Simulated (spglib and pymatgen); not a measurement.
Space group P6₃mc (No. 186); a = b = 10.343 Å, c = 6.622 Å, α = β = 90.00°, γ = 120.00°

```tsv
atom	site	symmetry	x	y	z
La	2b	3m.	0.6667	0.3333	0.4648
La	6c	.m.	0.2531	0.1265	0.2447
La	6c	.m.	0.0728	0.5364	0.4360
Pt	6c	.m.	0.1884	0.3768	0.1954
```

Problem. Do the factor-group analysis of the Γ-point phonons.

Solution. Point group 6mm, 20 atoms in the primitive cell, 60 modes. Γ = 7A1 + 3A2 + 7B1 + 3B2 + 10E1 + 10E2. Acoustic: A1 + E1. IR active: 6A1 + 9E1. Raman active: 6A1 + 9E1 + 10E2. Silent: 3A2 + 7B1 + 3B2. (Labels as in phonopy's character tables, standard setting.)

The structure is the DFT-relaxed one (GGA, GGA+U or r2SCAN) of Materials Project entry mp-1189501. Analysis: spglib and pymatgen, 0.01 Å.
